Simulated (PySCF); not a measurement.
Al(F)2(NMe2) (C2H6AlF2N), SMILES C[N](C)[Al]([F])[F].

Geometry optimised at B3LYP-D3(BJ)/def2-SVP. The structure was generated by enumeration; whether it is a known compound was not checked. One conformer was computed; it need not be the lowest.

Method: PySCF with IEF-PCM-B3LYP/def2-SVP.

The values are the electrostatic part of the solvation free energy, E(continuum) − E(gas) at the gas-phase geometry, in a cavity of scaled van der Waals radii (PySCF's table); cavitation and dispersion terms are not included. A continuum can't describe solvent molecules that bind to the metal. In vacuum the orbital gap is 5.67 eV. The dipole moment in vacuum is 2.30 D.

| solvent | ε | ΔG(elec) (kcal/mol) | dipole (D) | gap (eV) |
|---|---|---|---|---|
| water | 78.36 | -6.1 | 2.50 | 5.61 |
| acetone | 20.49 | -5.7 | 2.50 | 5.61 |
| benzene | 2.27 | -2.8 | 2.42 | 5.63 |
